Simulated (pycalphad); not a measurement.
All values are pycalphad results on the COST 507 light-alloy database (1999) (1 atm), not direct measurements. The database dates from 1999; later assessments differ in places, in temperatures and in the compounds included. Not assessed as a whole: an extrapolation from subsystems, which can miss ternary compounds. Amounts are mole fractions of atoms.

Question: Give the equilibrium state of Al-4.7Fe-16.7Mg (at.%) at 427 °C.

Answer: 
```
T = 700.00 K, P = 101325 Pa, N = 1 mol of atoms
G = -31985 J/mol, H = 5627 J/mol, S = 53.73 J/(mol K)  (SER reference)
chemical potentials (J/mol): Al -25630, Fe -127961, Mg -34887
phase             fraction      x(Al)      x(Fe)      x(Mg)
FCC_A1              0.6017     0.8511   1.81e-06     0.1489
ALMG_BETA           0.1992     0.6114       none     0.3886
AL13FE4             0.1991     0.7639     0.2361       none
```

Question: Give the equilibrium state of Al-4.7Fe-16.7Mg (at.%) at 927 °C.

Answer: liquid, fraction 0.866, with 1.7 Fe, 19.3 Mg at.%; AL13FE4, fraction 0.134, with 24.2 Fe, no Mg at.%.

Database names, with the compositions (at.%) that they take in these runs: AL13FE4: Al 76 Fe 24; ALMG_BETA: Al 61 Mg 39. FCC_A1 is fcc. An entry "none" or "no" means that the model of the phase leaves that element out.
